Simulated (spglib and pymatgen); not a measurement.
Simulated powder pattern, Cu Kα1, λ = 1.54056 Å (kinematic, ideal powder, no thermal factors, no anomalous dispersion; the 14 strongest lines at most, above 1 %, up to 2θ = 90°):

```json
[
 {"2θ (°)": "31.18", "I/Imax (%)": "22"},
 {"2θ (°)": "34.68", "I/Imax (%)": "39"},
 {"2θ (°)": "34.80", "I/Imax (%)": "100"},
 {"2θ (°)": "39.16", "I/Imax (%)": "30"},
 {"2θ (°)": "43.93", "I/Imax (%)": "28"},
 {"2θ (°)": "44.01", "I/Imax (%)": "28"},
 {"2θ (°)": "49.08", "I/Imax (%)": "13"},
 {"2θ (°)": "54.43", "I/Imax (%)": "14"},
 {"2θ (°)": "57.14", "I/Imax (%)": "18"},
 {"2θ (°)": "60.36", "I/Imax (%)": "17"},
 {"2θ (°)": "63.94", "I/Imax (%)": "18"},
 {"2θ (°)": "72.43", "I/Imax (%)": "12"},
 {"2θ (°)": "74.84", "I/Imax (%)": "11"},
 {"2θ (°)": "74.95", "I/Imax (%)": "11"}
]
```

To which candidate does the pattern belong?
A. TbNiGe, Pnma (No. 62), a = 6.9437 Å, b = 4.2178 Å, c = 7.2386 Å, α = β = γ = 90.00°
B. Tb(FeGe)2, I4/mmm (No. 139), a = b = 3.9249 Å, c = 10.8678 Å, α = β = γ = 90.00°
C. TbNiGe2, Cmcm (No. 63), a = 4.1115 Å, b = 16.6174 Å, c = 4.1185 Å, α = β = γ = 90.00°
D. Tb2GaNi2, Immm (No. 71), a = 4.1844 Å, b = 5.3164 Å, c = 8.2109 Å, α = β = γ = 90.00°

C, TbNiGe2, Cmcm (No. 63), a = 4.1115 Å, b = 16.6174 Å, c = 4.1185 Å, α = β = γ = 90.00°

Other candidates: Tb2GaNi2, DFT-relaxed, Materials Project mp-1207034; TbNiGe, DFT-relaxed, Materials Project mp-21424; Tb(FeGe)2, DFT-relaxed, Materials Project mp-20264.

The structure is the DFT-relaxed one (GGA, GGA+U or r2SCAN) of Materials Project entry mp-4288. (spglib and pymatgen; tolerance 0.01 Å.)
